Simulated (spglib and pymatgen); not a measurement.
# InGaTe$_{2}$ in I4/mcm

Space group I4/mcm (No. 140); a = b = 8.5703 Å, c = 6.8197 Å, α = β = γ = 90.00°

```
atom  site  symmetry       x       y       z
----  ----  --------  ------  ------  ------
In      4a       422  0.0000  0.0000  0.2500
Ga      4b      -42m  0.0000  0.5000  0.2500
Te      8h      m.2m  0.1713  0.3287  0.0000
```

All In atoms are moved by 0.15 Å along [010], the rest is kept.

### Question
Which space group has the crystal after this change?

### Answer
Orthorhombic, point group mm2 (order 4, from 16), Pearson symbol oI16. Sites in one of the equivalent settings:

Space group Ima2 (No. 46); a = 6.8197 Å, b = 8.5703 Å, c = 8.5703 Å, α = 90.00°, β = 90.00°, γ = 90.00°

| atom | site | symmetry | x | y | z |
|---|---|---|---|---|---|
| In | 4a | ..2 | 0.0000 | 0.0000 | 0.2675 |
| Ga | 4a | ..2 | 0.0000 | 0.0000 | 0.7500 |
| Te | 4b | m.. | 0.2500 | 0.6713 | 0.4213 |
| Te | 4b | m.. | 0.2500 | 0.3287 | 0.0787 |

The structure is the DFT-relaxed one (GGA, GGA+U or r2SCAN) of Materials Project entry mp-20408. Worked out with spglib and pymatgen to 0.01 Å.
